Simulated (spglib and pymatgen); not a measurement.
```cif
data_Li8Sn8Y8
_chemical_formula_sum 'Li8 Y8 Sn8'
_space_group_name_H-M_alt 'P63mc'
_space_group_IT_number 186
_space_group_name_Hall 'P 6c -2c'
_cell_length_a 9.32274
_cell_length_b 9.32274
_cell_length_c 7.38957
_cell_angle_alpha 90.000
_cell_angle_beta 90.000
_cell_angle_gamma 120.000
loop_
_atom_site_label
_atom_site_type_symbol
_atom_site_symmetry_multiplicity
_atom_site_Wyckoff_symbol
_atom_site_fract_x
_atom_site_fract_y
_atom_site_fract_z
_atom_site_occupancy
Li1 Li 6 c 0.16739 0.33478 0.18998 1
Li2 Li 2 b 0.66667 0.33333 0.31709 1
Y1 Y 6 c 0.02564 0.51282 0.49205 1
Y2 Y 2 a 0.00000 0.00000 0.48571 1
Sn1 Sn 6 c 0.33334 0.16667 0.25707 1
Sn2 Sn 2 b 0.33333 0.66667 0.22496 1
```

Task: Decompose the zone-centre vibrations into irreducible representations and say which are IR or Raman active.

Result: Point group 6mm, 24 atoms in the primitive cell, 72 modes. Γ = 9A1 + 3A2 + 9B1 + 3B2 + 12E1 + 12E2. Acoustic: A1 + E1. IR active: 8A1 + 11E1. Raman active: 8A1 + 11E1 + 12E2. Silent: 3A2 + 9B1 + 3B2. (Labels as in phonopy's character tables, standard setting.)

The structure is the DFT-relaxed one (GGA, GGA+U or r2SCAN) of Materials Project entry mp-504790. By spglib and pymatgen, symprec 0.01 Å.
